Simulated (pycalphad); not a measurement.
CALPHAD calculation (pycalphad, COST 507 light-alloy database (1999)), 1 atm. These are 1990s assessments: newer ones move some temperatures and phases. Phase fractions are per mole of atoms.

### Question
Give the equilibrium state of Ta-8.052Al (wt.%) at 2150 K.

### Answer
liquid, fraction 0.575, with 9.9 Al wt.%; SIGMA, fraction 0.425, with 5.9 Al wt.%.

Database names, with the compositions (at.%) that they take in these runs: SIGMA: Ta 63-72 Al 28-37.
